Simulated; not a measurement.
# TiSeO, from a guessed structure to a relaxed one

Starting from a made-up structure for TiSeO, the aim is the relaxed cell, its shortest contacts and, where a second run follows, its electronic structure.

Program: an electronic-structure code. Level of theory: DFT, r2SCAN, plane-wave PAW, files of the set soft_1, scalar-relativistic, no spin, cell and ions relaxed at zero pressure; PAW set soft_1. Results are calculated unless marked as measured.

### 1. The starting structure

It takes space group P3m1 (No. 156, trigonal). The conventional cell has a = 3.314 Å, b = 3.314 Å, c = 5.923 Å, α = 90.00°, β = 90.00°, γ = 120.00°. Nearest to Se lie 3 Ti at 2.50 Å. Ti has 3 O at 2.19 Å and 3 Se at 2.50 Å nearest. O has 3 Ti at 2.19 Å nearest. Farther neighbours and most contacts between anions are not listed.

### 2. Relaxation of the guess

The guess takes its coordinates from another compound and its volume from a rule, so the cell and any free coordinates are relaxed together.

File input.yaml:

```yaml
crystal:
  lattice:
    - [3.314, 0.0, 0.0]
    - [-1.657, 2.870008188, 0.0]
    - [0.0, 0.0, 5.923]
  atoms:
    - { symbol: Se, position: [0.0, 0.0, 0.763] }
    - { symbol: Ti, position: [0.333333333, 0.666666667, 0.0334] }
    - { symbol: O, position: [0.666666667, 0.333333333, 0.2144] }
kpoints:
  mp_grid: { grid: [9, 9, 5] }
scf:
  occupations: { method: fermi_dirac, width: 0.05 }
hamiltonian:
  xc: r2scan
  pseudopotentials: { kind: paw, paw: { folder: soft_1 } }
relax:
  f_tol: 0.015
  max_steps: 70
  cell: {}
output:
  forces: true
  stress: true
```

Launch:

```
> dft run input.yaml --threads 4 --pin off --max-ram 8192MiB --backend cpu --events-out ev --progress --plain --runs-dir out
```

Numbers of over 12 decimals in the logs are rounded to 6 here.

Output:

```text
Engine: dft, x86_64-unknown-linux-gnu
Pseudopotentials: kind: paw
Pseudopotential: Se, paw, valence charge 16, recommended cutoff 500 eV (meta_gga), soft_1/Se.paw
Pseudopotential: Ti, paw, valence charge 12, recommended cutoff 500 eV (meta_gga), soft_1/Ti.paw
Pseudopotential: O, paw, valence charge 6, recommended cutoff 500 eV (meta_gga), soft_1/O.paw
Functional definition: r2SCAN
  parameter k0 = 0.174
  parameter k1 = 0.065
  parameter a1 = 4.9479
  exchange = r2scan_x(k0 = k0, k1 = k1, a1 = a1)
  correlation = r2scan_c
Crystal: 3 atoms, lattice volume = 56.335 Å³
Basis set: ecut = 500 eV, 1401 PW (Γ), exchange–correlation on 100×100×180 points (64 copies of the dense FFT grid, shifted against one another)
Bands: 21, of which v1, the nominal top of the filled ones, is band 17 counted from 1 (16 counted from 0)
Symmetry: 6 space group operations
Space group: P3m1 (ITA 156), of the structure as read, at distance tolerance 3.8e-5 Å
k-points: 50 of 405 (time reversal used)
Non-local potential: Se, projectors of the file, l = 0: 2, l = 1: 2, l = 2: 3, l = 3: 1
Non-local potential: Ti, projectors of the file, l = 0: 3, l = 1: 2, l = 2: 3, l = 3: 1
Non-local potential: O, projectors of the file, l = 0: 2, l = 1: 2, l = 2: 1
PAW form: soft (Blöchl's): semilocal exchange-correlation on the pseudo side does not see the compensation charge
PAW frozen core: Se, regenerated for the run's functional (the file was generated under x = pbe(κ = 0.804, μ = 0.219515), c = pbe(β = 0.066725))
PAW frozen core: Ti, regenerated for the run's functional (the file was generated under x = pbe(κ = 0.804, μ = 0.219515), c = pbe(β = 0.066725))
PAW frozen core: O, regenerated for the run's functional (the file was generated under x = pbe(κ = 0.804, μ = 0.219515), c = pbe(β = 0.066725))
PAW one-centre angular grid: Se, 590 points (default); XC on 160 Gauss nodes
PAW one-centre angular grid: Ti, 590 points (default); XC on 160 Gauss nodes
PAW one-centre angular grid: O, 302 points (default); XC on 160 Gauss nodes
Initial density: superposition of atomic densities (chi_scale 0.1, normalization cell, long waves kept (reshape's long-wave potential 0.09 eV rms))
Initial wavefunctions: pseudopotential atomic-orbital guess
Functional: x = r2scan, c = r2scan; τ floored in thin density (d = 2e-4 eV/Å³)
SCF iter   1: F=—  HF=-8555.441718 eV  |F-HF|=—  |Δ(HF+E_count)|=         —  Δρ=1.17e-1  dr2=1.38e1  dr2_τ=2.09e-1  ethr=3.10e-3  ⟨swp⟩=6.0  Hψ=4501  notcnv=0
preconditioner: auto → Resta (q_TF=auto, 2.508 Å⁻¹)  ε∞=8.2  [insulator: Δε(μ)=0.350 eV  Ē_g=7.386 eV  σ=0.050 eV  W_gap=0.92  n_scr=22 (ndim 8)  ℏωp=19.8 eV  f_vac=0.105  D(μ)=0.13/eV (n_scr^D=0)  ε∞_Penn≈8.2]
SCF iter   2: F=—  HF=-8555.500415 eV  |F-HF|=—  |Δ(HF+E_count)|=   5.87e-2  Δρ=1.14e-1  dr2=7.86e0  dr2_τ=9.13e-1  ethr=3.10e-3  ⟨swp⟩=3.0  Hψ=2641  notcnv=0
SCF iter   3: F=—  HF=-8554.312462 eV  |F-HF|=—  |Δ(HF+E_count)|=    1.19e0  Δρ=3.79e-2  dr2=1.11e0  dr2_τ=1.94e-2  ethr=3.10e-3  ⟨swp⟩=2.9  Hψ=2122  notcnv=0
SCF iter   4: F=—  HF=-8554.282946 eV  |F-HF|=—  |Δ(HF+E_count)|=   2.95e-2  Δρ=2.89e-2  dr2=9.87e-1  dr2_τ=3.93e-2  ethr=3.10e-3  ⟨swp⟩=2.2  Hψ=1695  notcnv=0
SCF iter   5: F=—  HF=-8554.187695 eV  |F-HF|=—  |Δ(HF+E_count)|=   9.53e-2  Δρ=1.63e-2  dr2=2.68e-1  dr2_τ=6.84e-3  ethr=2.90e-3  ⟨swp⟩=2.0  Hψ=1549  notcnv=0
SCF iter   6: F=—  HF=-8554.157883 eV  |F-HF|=—  |Δ(HF+E_count)|=   2.98e-2  Δρ=5.35e-3  dr2=3.45e-2  dr2_τ=5.51e-4  ethr=7.88e-4  ⟨swp⟩=2.0  Hψ=1374  notcnv=0
SCF iter   7: F=—  HF=-8554.154269 eV  |F-HF|=—  |Δ(HF+E_count)|=   3.61e-3  Δρ=1.91e-3  dr2=3.44e-3  dr2_τ=8.75e-5  ethr=1.01e-4  ⟨swp⟩=2.0  Hψ=1458  notcnv=0
SCF iter   8: F=—  HF=-8554.154146 eV  |F-HF|=—  |Δ(HF+E_count)|=   1.23e-4  Δρ=2.36e-4  dr2=5.52e-5  dr2_τ=1.53e-6  ethr=1.01e-5  ⟨swp⟩=2.2  Hψ=1283  notcnv=0
SCF iter   9: F=—  HF=-8554.154173 eV  |F-HF|=—  |Δ(HF+E_count)|=   2.67e-5  Δρ=2.32e-4  dr2=4.81e-5  dr2_τ=1.81e-6  ethr=1.62e-7  ⟨swp⟩=2.0  Hψ=1853  notcnv=0
SCF iter  10: F=—  HF=-8554.154164 eV  |F-HF|=—  |Δ(HF+E_count)|=   9.20e-6  Δρ=9.11e-5  dr2=6.18e-6  dr2_τ=2.04e-7  ethr=1.41e-7  ⟨swp⟩=2.0  Hψ=1850  notcnv=0
SCF iter  11: F=—  HF=-8554.154164 eV  |F-HF|=—  |Δ(HF+E_count)|=   6.26e-7  Δρ=1.59e-5  dr2=1.82e-7  dr2_τ=5.98e-9  ethr=1.82e-8  ⟨swp⟩=2.0  Hψ=1228  notcnv=0
SCF iter  12: F=-8554.154165 eV  HF=-8554.154165 eV  |F-HF|=6.06e-9  |Δ(HF+E_count)|=   9.42e-8  Δρ=4.63e-6  dr2=1.32e-8  dr2_τ=3.24e-10  ethr=2.94e-10  ⟨swp⟩=4.0  Hψ=3490  notcnv=0
SCF 1 converged in 12 iterations: F = -8554.154165 eV  dr2 = 1.32e-8
  greatest PAW one-centre occupation: 1.000 electrons in one spin orbital (limit 2), on the Se atom at site 0 (counted from 0), in its partial waves of l = 2
relax step   1: F+E_penalty+E_count = -8554.15416453 eV  Δ(F+E_penalty+E_count) = +0.000e0 eV  max|allowed force component| = 3.929e0 eV/Å  Δτ_max = 0.0000 Å  P = -8.741 GPa  Ω = 56.335 Å³  (12 SCF iters, dr2 threshold 1.00e-7 eV, accepted)
Crystal: 3 atoms, lattice volume = 55.183 Å³
Basis set: ecut = 500 eV, 1377 PW (Γ), exchange–correlation on 100×100×180 points (64 copies of the dense FFT grid, shifted against one another)
Initial density: handed on by an earlier stage of this run
Initial wavefunctions: those handed on with the density
iter 1 solved again at ethr=5.10e-4 eV; its pass at ethr=3.10e-3 eV (dr2=1.73e-1 eV) is discarded
SCF iter   1: F=—  HF=-8554.529208 eV  |F-HF|=—  |Δ(HF+E_count)|=         —  Δρ=2.51e-2  dr2=1.75e-1  dr2_τ=2.16e0  ethr=5.10e-4  ⟨swp⟩=1.0  Hψ=6382  notcnv=0
preconditioner: auto → Resta (q_TF=auto, 2.517 Å⁻¹)  ε∞=6.2  [insulator: Δε(μ)=0.472 eV  Ē_g=8.761 eV  σ=0.050 eV  W_gap=0.97  n_scr=22 (ndim 8)  ℏωp=20.0 eV  f_vac=0.170  D(μ)=0.05/eV (n_scr^D=0)  ε∞_Penn≈6.2]
SCF iter   2: F=—  HF=-8554.868632 eV  |F-HF|=—  |Δ(HF+E_count)|=   3.39e-1  Δρ=1.03e-2  dr2=2.82e-2  dr2_τ=4.80e-3  ethr=5.10e-4  ⟨swp⟩=2.9  Hψ=2169  notcnv=0
SCF iter   3: F=—  HF=-8554.873989 eV  |F-HF|=—  |Δ(HF+E_count)|=   5.36e-3  Δρ=4.65e-3  dr2=7.77e-3  dr2_τ=6.07e-4  ethr=8.30e-5  ⟨swp⟩=2.0  Hψ=1609  notcnv=0
SCF iter   4: F=—  HF=-8554.876870 eV  |F-HF|=—  |Δ(HF+E_count)|=   2.88e-3  Δρ=1.60e-3  dr2=2.71e-3  dr2_τ=9.33e-5  ethr=2.29e-5  ⟨swp⟩=3.0  Hψ=2092  notcnv=0
SCF iter   5: F=—  HF=-8554.876963 eV  |F-HF|=—  |Δ(HF+E_count)|=   9.30e-5  Δρ=1.53e-3  dr2=1.69e-3  dr2_τ=9.97e-5  ethr=7.97e-6  ⟨swp⟩=2.0  Hψ=1546  notcnv=0
SCF iter   6: F=—  HF=-8554.876870 eV  |F-HF|=—  |Δ(HF+E_count)|=   9.25e-5  Δρ=4.41e-4  dr2=1.56e-4  dr2_τ=4.10e-6  ethr=4.97e-6  ⟨swp⟩=2.0  Hψ=1130  notcnv=0
[...]
SCF iter   4: F=—  HF=-8554.899948 eV  |F-HF|=—  |Δ(HF+E_count)|=   1.77e-3  Δρ=3.25e-3  dr2=5.92e-3  dr2_τ=4.82e-4  ethr=2.54e-5  ⟨swp⟩=3.0  Hψ=2042  notcnv=0
SCF iter   5: F=—  HF=-8554.899284 eV  |F-HF|=—  |Δ(HF+E_count)|=   6.63e-4  Δρ=8.47e-4  dr2=2.76e-4  dr2_τ=3.22e-5  ethr=1.74e-5  ⟨swp⟩=2.0  Hψ=1531  notcnv=0
SCF iter   6: F=—  HF=-8554.899387 eV  |F-HF|=—  |Δ(HF+E_count)|=   1.02e-4  Δρ=4.62e-4  dr2=9.16e-5  dr2_τ=5.77e-6  ethr=8.13e-7  ⟨swp⟩=2.0  Hψ=1399  notcnv=0
SCF iter   7: F=—  HF=-8554.899411 eV  |F-HF|=—  |Δ(HF+E_count)|=   2.48e-5  Δρ=1.19e-4  dr2=6.21e-6  dr2_τ=5.08e-7  ethr=2.70e-7  ⟨swp⟩=2.0  Hψ=1450  notcnv=0
SCF iter   8: F=—  HF=-8554.899413 eV  |F-HF|=—  |Δ(HF+E_count)|=   1.76e-6  Δρ=4.29e-5  dr2=1.23e-6  dr2_τ=6.93e-8  ethr=1.83e-8  ⟨swp⟩=3.0  Hψ=1821  notcnv=0
SCF iter   9: F=-8554.899413 eV  HF=-8554.899413 eV  |F-HF|=1.38e-8  |Δ(HF+E_count)|=  4.24e-10  Δρ=1.01e-5  dr2=6.04e-8  dr2_τ=2.71e-9  ethr=8.82e-10  ⟨swp⟩=4.0  Hψ=3492  notcnv=0
SCF 3 converged in 9 iterations: F = -8554.899413 eV  dr2 = 6.04e-8
  greatest PAW one-centre occupation: 1.000 electrons in one spin orbital (limit 2), on the Ti atom at site 1 (counted from 0), in its partial waves of l = 1
relax step   3: F+E_penalty+E_count = -8554.89941316 eV  Δ(F+E_penalty+E_count) = -2.253e-2 eV  max|allowed force component| = 8.546e-1 eV/Å  Δτ_max = 0.0957 Å  P = +2.807 GPa  Ω = 50.363 Å³  energy of the carried Pulay correction = +2.208e-3 eV  (9 SCF iters, dr2 threshold 3.00e-7 eV, accepted)
[...]
relax step   4: F+E_penalty+E_count = -8554.95082327 eV  Δ(F+E_penalty+E_count) = -5.141e-2 eV  max|allowed force component| = 6.958e-2 eV/Å  Δτ_max = 0.0384 Å  P = -0.573 GPa  Ω = 52.151 Å³  energy of the carried Pulay correction = +1.521e-3 eV  (8 SCF iters, dr2 threshold 3.00e-7 eV, accepted)
[...]
relax step   5: F+E_penalty+E_count = -8554.95153659 eV  Δ(F+E_penalty+E_count) = -7.133e-4 eV  max|allowed force component| = 1.320e-2 eV/Å  Δτ_max = 0.0028 Å  P = -0.065 GPa  Ω = 51.863 Å³  energy of the carried Pulay correction = +1.630e-3 eV  (6 SCF iters, dr2 threshold 3.00e-7 eV, accepted)
[...]
relax step   6: F+E_penalty+E_count = -8554.95176821 eV  Δ(F+E_penalty+E_count) = -2.316e-4 eV  max|allowed force component| = 4.247e-3 eV/Å  Δτ_max = 0.0058 Å  P = +0.037 GPa  Ω = 51.631 Å³  energy of the carried Pulay correction = +1.718e-3 eV  (7 SCF iters, dr2 threshold 4.44e-8 eV, accepted)
[...]
relax step   7: F+E_penalty+E_count = -8554.95190700 eV  Δ(F+E_penalty+E_count) = -1.388e-4 eV  max|allowed force component| = 9.098e-3 eV/Å  Δτ_max = 0.0052 Å  P = -0.023 GPa  Ω = 51.471 Å³  energy of the carried Pulay correction = +1.779e-3 eV  (7 SCF iters, dr2 threshold 2.32e-8 eV, accepted)
Basis set: ecut = 500 eV, 1299 PW (Γ), exchange–correlation on 96×96×180 points (64 copies of the dense FFT grid, shifted against one another)
Initial wavefunctions: pseudopotential atomic-orbital guess (no wavefunctions were taken with the density)
iter 1 solved again at ethr=1.09e-7 eV; its pass at ethr=3.10e-3 eV (dr2=3.71e-5 eV) is discarded
SCF iter   1: F=—  HF=-8554.950124 eV  |F-HF|=—  |Δ(HF+E_count)|=         —  Δρ=2.12e-4  dr2=2.26e-6  dr2_τ=1.21e-5  ethr=1.09e-7  ⟨swp⟩=3.3  Hψ=6996  notcnv=0
preconditioner: auto → Resta (q_TF=auto, 2.546 Å⁻¹)  ε∞=6.1  [insulator: Δε(μ)=0.310 eV  Ē_g=9.157 eV  σ=0.050 eV  W_gap=0.87  n_scr=22 (ndim 8)  ℏωp=20.7 eV  f_vac=0.145  D(μ)=0.16/eV (n_scr^D=0)  ε∞_Penn≈6.1]
SCF iter   2: F=—  HF=-8554.950130 eV  |F-HF|=—  |Δ(HF+E_count)|=   6.67e-6  Δρ=1.12e-4  dr2=7.04e-7  dr2_τ=7.51e-7  ethr=6.65e-9  ⟨swp⟩=2.0  Hψ=1424  notcnv=0
SCF iter   3: F=—  HF=-8554.950132 eV  |F-HF|=—  |Δ(HF+E_count)|=   1.78e-6  Δρ=1.49e-5  dr2=1.43e-7  dr2_τ=1.21e-8  ethr=2.07e-9  ⟨swp⟩=2.0  Hψ=1900  notcnv=0
SCF iter   4: F=—  HF=-8554.950132 eV  |F-HF|=—  |Δ(HF+E_count)|=   1.17e-8  Δρ=4.39e-6  dr2=5.01e-9  dr2_τ=1.56e-9  ethr=4.21e-10  ⟨swp⟩=2.0  Hψ=1241  notcnv=0
SCF iter   5: F=—  HF=-8554.950132 eV  |F-HF|=—  |Δ(HF+E_count)|=   4.16e-9  Δρ=3.59e-6  dr2=1.05e-8  dr2_τ=5.08e-10  ethr=1.47e-11  ⟨swp⟩=2.0  Hψ=1944  notcnv=0
SCF iter   6: F=—  HF=-8554.950132 eV  |F-HF|=—  |Δ(HF+E_count)|=  6.64e-10  Δρ=5.70e-7  dr2=2.60e-10  dr2_τ=1.12e-11  ethr=1.47e-11  ⟨swp⟩=2.0  Hψ=1327  notcnv=0
SCF iter   7: F=—  HF=-8554.950132 eV  |F-HF|=—  |Δ(HF+E_count)|=  6.00e-11  Δρ=2.65e-7  dr2=5.55e-11  dr2_τ=2.06e-12  ethr=1.00e-12  ⟨swp⟩=3.0  Hψ=1866  notcnv=0
SCF iter   8: F=-8554.950132 eV  HF=-8554.950132 eV  |F-HF|=7.28e-12  |Δ(HF+E_count)|=  1.82e-11  Δρ=1.14e-7  dr2=8.27e-12  dr2_τ=4.95e-13  ethr=1.00e-12  ⟨swp⟩=5.4  Hψ=4593  notcnv=0
SCF 8 converged in 8 iterations: F = -8554.950132 eV  dr2 = 8.27e-12
relax step   8: F+E_penalty+E_count = -8554.95013196 eV  Δ(F+E_penalty+E_count) = +1.775e-3 eV  max|allowed force component| = 9.295e-3 eV/Å  Δτ_max = 0.0000 Å  P = -0.024 GPa  Ω = 51.471 Å³  stress off target by 2.56e-2 GPa  SCF on the basis re-selected at this cell (its energy is not comparable with the rows above)  (8 SCF iters)
basis re-selected at this cell: Δ(F+E_penalty+E_count) = +1.775e-3 eV, ΔP = -0.000 GPa vs the last step (what re-selecting the basis moved, of the pressure what is left beyond the Pulay correction that the steps carried, after the strain that the cell walked since its last selection, with what the two solves' SCF thresholds leave and, on support functions, any second-order correction that the steps lacked; it is no measure of the basis error at this ecutwfc). The dense FFT grid was sized anew with the basis: this SCF ran on 24×24×45 points, the steps before it on 25×25×45, so part of this shift can come from that change (see relax.cell in the input reference). [rest of the remark cut]
SCF converged after 8 iterations
Free energy (F): -8554.950132 eV
Harris-Foulkes:  -8554.950132 eV  (|F-HF|=7.28e-12)
Internal energy: -8554.948034 eV  (E = F + TS)
E sigma→0 (E₀):  -8554.949083 eV
Entropy (-TS):   -0.002098 eV (-0.699 meV/atom)
Fermi energy:    9.513190 eV
--- Per-component energies (eV) ---
  E_band       = -627.323325
  E_kinetic    = 560.666058
  E_local      = -4471.538027  (includes V_loc(G=0)·N_el)
  E_nonlocal   = -244.839195
  E_hartree    = 2144.763988
  E_xc         = -265.502713
  E_vxc        = -362.477320  (∫ρ·V_xc dr)
  E_paw        = -3354.973130  (= ΣΔE_a)
  E_vpaw       = -420.662496  (= ΣTr[D̂ρ^β])
  E_aug_tail   = 0.000213  (compensation charges beyond the density's cutoff)
  E_vtau       = 21.999535  (kinetic-family band-sum trace: ∫τ·v_τ [+ j·A + Jᵃ·Aᵃ] dr)
  E_ewald      = -2921.475070
  E_core_change = -2.050158  (= ΣΔE_core)
  E_smearing   = -0.002098  (= −TS)
  E_closure    = 0.000000  (closes the sum)
  Σ components = -8554.950132   (vs F -8554.950132, Δ=0.00e0)
--- Forces (eV/Å), atoms counted from 1 ---
  atom   1  Se     0.00000000    -0.00000000     0.00323066
  atom   2  Ti    -0.00000000     0.00000000    -0.00929858
  atom   3  O      0.00000000    -0.00000000     0.00605739
  max |Σ_I F_I| component: 1.05e-5 eV/Å
--- Stress (GPa, compression-positive) ---
       -0.025638       0.000000      -0.000000
        0.000000      -0.025638      -0.000000
       -0.000000      -0.000000      -0.019687
  P = ⅓ Tr σ = -0.0237 GPa (-0.237 kbar)
--- Relaxed structure (7 steps of the walk, 7 accepted, 1 SCFs on fresh bases) ---
  F+E_penalty+E_count = -8554.95013196 eV   max|allowed force component| = 9.295e-3 eV/Å   (the final SCF, on the basis selected at the relaxed cell)
  cell:  # Å, volume = 51.4711 Å³
    - [3.233637, 0, -2.7448702694780232e-17]
    - [-1.616818, 2.800411, 1.3724351347390119e-17]
    - [-4.905813701424105e-17, 0, 5.683954]
  atoms:
    - { symbol: Se, position: [-1.045382292895118e-18, 0, 0.758437] }
    - { symbol: Ti, position: [0.333333, 0.666667, 0.064426] }
    - { symbol: O, position: [0.666667, 0.333333, 0.187937] }
```

The job ended after 22 s (4 threads of Intel Xeon Platinum 8375C at 2.90GHz (Ice Lake), shared host; peak memory 0.63 GiB; 82 s of CPU time).

This run has no spin polarisation, although Ti can carry a moment.

Step by step:

| step | energy less that of the first step (eV) | largest force component (eV/Å) | pressure (GPa) | volume (Å³) |
| --- | --- | --- | --- | --- |
| 1 | 0.0000 | 3.9288 | -8.74 | 56.33 |
| 2 | -0.7227 | 0.7058 | -4.02 | 55.18 |
| 3 | -0.7452 | 0.8546 | 2.81 | 50.36 |
| 4 | -0.7967 | 0.0696 | -0.57 | 52.15 |
| 5 | -0.7974 | 0.0132 | -0.06 | 51.86 |
| 6 | -0.7976 | 0.0042 | 0.04 | 51.63 |
| 7 | -0.7977 | 0.0091 | -0.02 | 51.47 |
| 8* | -0.7960 | 0.0093 | -0.02 | 51.47 |

Relaxation steps marked * repeat the geometry before them on a plane-wave basis chosen anew for their cell, so energy and pressure can jump there.

Forces are held to the 6 operations that the run works with; a distortion that breaks them can't arise in this run.

| conventional cell, symmetrised | before | after | change |
| --- | --- | --- | --- |
| a (Å) | 3.314 | 3.234 | -2.4 % |
| b (Å) | 3.314 | 3.234 | -2.4 % |
| c (Å) | 5.923 | 5.684 | -4.0 % |
| volume (Å³/atom) | 18.78 | 17.16 | -8.6 % |

The atoms that moved most (Å, as changes of fractional coordinates times the final cell):

| atom | dx | dy | dz | length |
| --- | --- | --- | --- | --- |
| Ti2 | 0.000 | 0.000 | 0.176 | 0.176 |
| O3 | 0.000 | 0.000 | -0.150 | 0.150 |
| Se1 | 0.000 | 0.000 | -0.026 | 0.026 |

Final coordinates:

```cif
data_structure
_symmetry_space_group_name_H-M 'P 1'
_symmetry_Int_Tables_number 1
_cell_length_a 3.2336
_cell_length_b 3.2336
_cell_length_c 5.6840
_cell_angle_alpha 90.000
_cell_angle_beta 90.000
_cell_angle_gamma 120.000
_cell_volume 51.47
loop_
_atom_site_label
_atom_site_type_symbol
_atom_site_fract_x
_atom_site_fract_y
_atom_site_fract_z
_atom_site_occupancy
Se1 Se 0.00000 0.00000 0.75844 1
Ti2 Ti 0.33333 0.66667 0.06443 1
O3 O 0.66667 0.33333 0.18794 1
```

Numbers from this step:

```yaml
free_energy: -8554.9501 eV
energy_at_zero_smearing: -8554.9491 eV
smearing_term_ts: 0.002098 eV
fermi_energy: 9.513 eV
gap_by_band_count: 0.3103 eV
electrons: 34
symmetry_operations: 6
pressure: -0.02365 GPa
```

Shortest distances by pair of elements, guess and relaxed (not always the same contact):

| pair | guess (Å) | relaxed (Å) |
| --- | --- | --- |
| O–Ti | 2.193 | 1.995 |
| Se–Ti | 2.495 | 2.552 |
| O–Se | 3.288 | 3.073 |
| Se–Se | 3.314 | 3.234 |
| Ti–Ti | 3.314 | 3.234 |

The relaxation ends with a largest force component of 0.0093 eV/Å and a pressure of -0.02 GPa.

### 3. Outcome

```
space group, relaxed : P3m1
conventional cell    : a = 3.234, b = 3.234, c = 5.684 Å; α = 90.0°, β = 90.0°, γ = 120.0°
volume per atom      : 17.16 Å³ (guess 18.78)
```

What this shows: TiSeO relaxes to P3m1 with a = 3.234, b = 3.234 and c = 5.684 Å. The guessed volume was 9 % too large. The space group P3m1 was held in the relaxation, so the end point is a stationary structure within it and may be a saddle against distortions or other arrangements. Mesh and cutoff weren't tested. No dispersion term is used, so weakly bound directions may come out too long. The runs have no spin, and magnetism wasn't tested. Nothing here tests whether the compound is stable against decomposition.

[Logs are printed without paths, hosts, clocks, repeated set-up lines and the standing remarks that a program may print on its own settings, such as how far it seeks lower states.]

[Hosts, paths, dates, database ids (printed as entryN), source tags and the programs' standing remarks are cut or masked in the printed files.]
